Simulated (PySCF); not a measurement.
Gas-phase reaction: SnCl4 + H2 = SnCl2 + 2 HCl

Method: PySCF energies plus ideal-gas RRHO corrections (1 bar). † marks an energy on the PBE0/def2-TZVP geometry and frequencies; other levels use their own. MP2 and CCSD(T) freeze the core. All species are closed-shell singlets. B3LYP is the form with VWN-RPA correlation. Sn: scalar-relativistic def2 core potential, no spin-orbit coupling. MP2 isn't extrapolated to the basis-set limit. CCSD(T) isn't extrapolated to the basis-set limit.

| level | ΔH°(298 K), kJ |
|---|---|
| B3LYP/def2-TZVP† | [?] |
| BLYP/def2-TZVP† | 46 |
| CCSD(T)/def2-TZVPP† | 96 |
| HF/def2-TZVP† | 95 |
| M06-2X/def2-TZVP† | 130 |
| MP2/def2-SVP† | [?] |
| PBE/def2-SVP | 80 |
| PBE0/def2-QZVP† | 86 |
| r2SCAN/def2-TZVP† | [?] |
| ωB97M-V/def2-TZVP† | 105 |
| ωB97X-V/def2-TZVP† | [?] |

Question: Fill in the missing entries.

Answer: 
- B3LYP/def2-TZVP†, ΔH°(298 K), kJ: 64
- MP2/def2-SVP†, ΔH°(298 K), kJ: 121
- r2SCAN/def2-TZVP†, ΔH°(298 K), kJ: 107
- ωB97X-V/def2-TZVP†, ΔH°(298 K), kJ: 114
